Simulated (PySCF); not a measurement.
Calculation: TPSSh-D3(BJ)/def2-TZVP // PBE-D3(BJ)/def2-SVP (PySCF). Isolated molecules, 0 K electronic values unless said otherwise. One relaxed conformer stands for a flexible species; it need not be the lowest. 

Reference species: [Zr(OH)4] (neutral, multiplicity 1).

```yaml
HOMO: -7.51 eV
coordination_number: 4
```

Changed species: [Zr(Cl)(OH)3] (3 of 4 Cl replaced by OH; the reference has 4 of 4 Cl replaced by OH).

Problem. What does the change do to the HOMO and coordination number?

Solution. the HOMO drops by 0.26 eV, to -7.77 eV; the coordination number is nearly the same.
